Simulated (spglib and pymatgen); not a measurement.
# TbZnGe in P6₃/mmc

Space group P6₃/mmc (No. 194); a = 4.1945 Å, b = 4.1945 Å, c = 15.8639 Å, α = 90.00°, β = 90.00°, γ = 120.00°

```csv
atom,site,symmetry,x,y,z
Tb,2b,-6m2,0.0000,0.0000,0.2500
Tb,2a,-3m.,0.0000,0.0000,0.0000
Zn,4f,3m.,0.3333,0.6667,0.1462
Ge,4f,3m.,0.6667,0.3333,0.1145
```

Problem. Expand the sites to the full conventional cell.

Solution. 12 atoms, in fractional coordinates:

| atom | x | y | z |
|---|---|---|---|
| Tb | 0.0000 | 0.0000 | 0.2500 |
| Tb | 0.0000 | 0.0000 | 0.7500 |
| Tb | 0.0000 | 0.0000 | 0.0000 |
| Tb | 0.0000 | 0.0000 | 0.5000 |
| Zn | 0.3333 | 0.6667 | 0.1462 |
| Zn | 0.3333 | 0.6667 | 0.3538 |
| Zn | 0.6667 | 0.3333 | 0.6462 |
| Zn | 0.6667 | 0.3333 | 0.8538 |
| Ge | 0.3333 | 0.6667 | 0.6145 |
| Ge | 0.3333 | 0.6667 | 0.8855 |
| Ge | 0.6667 | 0.3333 | 0.1145 |
| Ge | 0.6667 | 0.3333 | 0.3855 |

Coordinates from mp-1208296 of the Materials Project (computed, not measured). Analysis: spglib and pymatgen, 0.01 Å.
